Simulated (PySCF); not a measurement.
Gas-phase reaction: 3 HI + SiH = SiHI₃ + 3 H

Method: PySCF energies plus ideal-gas RRHO corrections (1 bar). 'Table' is the NASA 1993 thermochemical table (part measured, part estimated). † marks an energy on the PBE0/def2-TZVP geometry and frequencies. CCSD(T) freezes the core. Open shells (unrestricted): SiH (multiplicity 2), H (multiplicity 2); the rest are closed-shell singlets. Spin-orbit splitting is ignored; it lowers the true energy and changes the entropy of SiH. I: scalar-relativistic def2 core potential, no spin-orbit coupling. CCSD(T) isn't extrapolated to the basis-set limit. The table's entry may be an old estimate for SiH, SiHI₃ (not checked at source). Warning, large T1 diagnostic: SiH (CCSD(T)/def2-TZVPP†).

LDA/def2-TZVP† gives ΔH°(298 K) = 99.6 kJ.

Question: What does CCSD(T)/def2-TZVPP† give, and where does the table lie?

Answer: CCSD(T)/def2-TZVPP†: 141.7 kJ. Table: 123.8 kJ.
